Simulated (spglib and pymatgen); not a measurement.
CaPbO3 in Pnma

Space group Pnma (No. 62); a = 5.928 Å, b = 8.178 Å, c = 5.678 Å, α = β = γ = 90.00°

```json
[
 {"atom": "Ca", "site": "4c", "symmetry": ".m.", "x": "0.0607", "y": "0.2500", "z": "0.9820"},
 {"atom": "Pb", "site": "4b", "symmetry": "-1", "x": "0.0000", "y": "0.0000", "z": "0.5000"},
 {"atom": "O", "site": "8d", "symmetry": "1", "x": "0.1953", "y": "0.5660", "z": "0.1900"},
 {"atom": "O", "site": "4c", "symmetry": ".m.", "x": "0.4400", "y": "0.2500", "z": "0.1262"}
]
```

**Question.** Decompose the zone-centre vibrations into irreducible representations and say which are IR or Raman active.

**Answer.** Point group mmm, 20 atoms in the primitive cell, 60 modes. Γ = 7Ag + 5B1g + 7B2g + 5B3g + 8Au + 10B1u + 8B2u + 10B3u. Acoustic: B1u + B2u + B3u. IR active: 9B1u + 7B2u + 9B3u. Raman active: 7Ag + 5B1g + 7B2g + 5B3g. Silent: 8Au. (Labels as in phonopy's character tables, standard setting.)

**Question.** Can this crystal be polar, piezoelectric or chiral, and how many independent tensor components has it?

**Answer.** 
```
Quantity                                                                                Value
------------------------  -------------------------------------------------------------------
Point group                                                                               mmm
Centre of inversion                                                                       yes
Chiral (Sohncke) group                                                                     no
Spontaneous polarisation                                                            forbidden
Dielectric tensor                                       3 independent; non-zero ε11, ε22, ε33
Piezoelectric tensor                                                                 all zero
Elastic tensor            9 independent; non-zero C11, C12, C13, C22, C23, C33, C44, C55, C66
```

(Cartesian frame: a along x, b in the xy plane; Voigt indices.)

Structure: Materials Project mp-20079, relaxed with DFT. (spglib and pymatgen; tolerance 0.01 Å.)
